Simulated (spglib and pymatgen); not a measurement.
# KLuO2 in R-3m

Space group R-3m, hexagonal axes (No. 166); a = b = 3.3475 Å, c = 18.4832 Å, α = β = 90.00°, γ = 120.00°

```csv
atom,site,symmetry,x,y,z
K,3a,-3m,0.0000,0.0000,0.0000
Lu,3b,-3m,0.0000,0.0000,0.5000
O,6c,3m,0.0000,0.0000,0.2273
```

The cell is strained by -3 % along [110]; perpendicular directions and fractional coordinates are kept.

Q: Give the symmetry of the changed crystal and its independent sites.

A: Monoclinic, point group 2/m (order 4, from 12), Pearson symbol mS8. Geometry alone; nothing is said of energy. Sites in one of the equivalent settings:

Space group C2/m (No. 12); a = 5.7980 Å, b = 3.2471 Å, c = 6.4571 Å, α = 90.00°, β = 107.42°, γ = 90.00°

| atom | site | symmetry | x | y | z |
|---|---|---|---|---|---|
| K | 2a | 2/m | 0.0000 | 0.0000 | 0.0000 |
| Lu | 2d | 2/m | 0.0000 | 0.5000 | 0.5000 |
| O | 4i | m | 0.2273 | 0.0000 | 0.6820 |

Structure: Materials Project mp-1178135, relaxed with DFT. Worked out with spglib and pymatgen to 0.01 Å.
